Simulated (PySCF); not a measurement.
Gas-phase reaction: 2 SiCl + 3 F₂ = SiCl₂F₂ + SiF₄

Computed with PySCF and rigid-rotor harmonic-oscillator thermochemistry at 1 bar. † marks an energy on the PBE0/def2-TZVP geometry and frequencies. MP2 freezes the core. Open shells (unrestricted): SiCl (multiplicity 2, electronic degeneracy 4); the rest are closed-shell singlets. Spin-orbit splitting is ignored; it lowers the true energy and changes the entropy of SiCl. B3LYP is the form with VWN-RPA correlation. MP2 isn't extrapolated to the basis-set limit; its ΔH°(298 K) is -2976.8 kJ in def2-SVP and -3145.1 kJ in def2-TZVPP. The harmonic model lacks anharmonicity and excited electronic states, which grow with temperature; levels with a mode under 35 cm⁻¹ are left out.

ΔH° and ΔS° at 298 K: B3LYP/def2-TZVP† -2921 kJ, -477 J/K; BLYP/def2-TZVP† -2786 kJ, -477 J/K; HF/def2-TZVP† -3100 kJ, -477 J/K; MP2/def2-TZVPP† -3145 kJ, -477 J/K.

Question: With the heat capacities included, give log10 K (1 bar) at 500, 800, 1200, 1600, 2000 K from B3LYP/def2-TZVP†, BLYP/def2-TZVP†, HF/def2-TZVP†, MP2/def2-TZVPP†.

Answer: 
```tsv
T (K)	B3LYP/def2-TZVP†	BLYP/def2-TZVP†	HF/def2-TZVP†	MP2/def2-TZVPP†
500	280.3	266.2	299.0	303.7
800	166.0	157.2	177.7	180.6
1200	102.7	96.8	110.5	112.4
1600	71.1	66.7	77.0	78.4
2000	52.3	48.7	56.9	58.1
```
